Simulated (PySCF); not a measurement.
Gas-phase reaction: 4 CH2NH = N2 + 2 NH + C4H10 (isobutane)

Method: PySCF energies (xtb for GFN2) plus ideal-gas RRHO corrections (1 bar). † marks an energy on the PBE0/def2-TZVP geometry and frequencies; other levels use their own. MP2 freezes the core. 6-31G* has spherical d functions here. Open shells (unrestricted): NH (multiplicity 3); the rest are closed-shell singlets. GFN2 has no spin-polarisation term. B3LYP is the form with VWN-RPA correlation. CH2NH: computed as isolated molecules; such fragments, hydroxides, amides, oligomers or adducts are transient or little studied in the gas. MP2 isn't extrapolated to the basis-set limit.

| level | ΔH°(298 K), kJ |
|---|---|
| B3LYP/def2-TZVP† | 251 |
| BLYP/def2-TZVP† | 300 |
| GFN2-xTB | 803 |
| HF/6-31G* | -148 |
| MP2/def2-SVP† | 156 |
| MP2/def2-TZVPP† | [?] |
| PBE/def2-SVP | [?] |
| r2SCAN/def2-TZVP† | [?] |
| LDA/def2-TZVP† | 370 |
| ωB97X-V/def2-TZVP† | [?] |

**Question.** Complete the blanks.

**Answer.** 
- MP2/def2-TZVPP†, ΔH°(298 K), kJ: 212
- PBE/def2-SVP, ΔH°(298 K), kJ: 282
- r2SCAN/def2-TZVP†, ΔH°(298 K), kJ: 201
- ωB97X-V/def2-TZVP†, ΔH°(298 K), kJ: 210
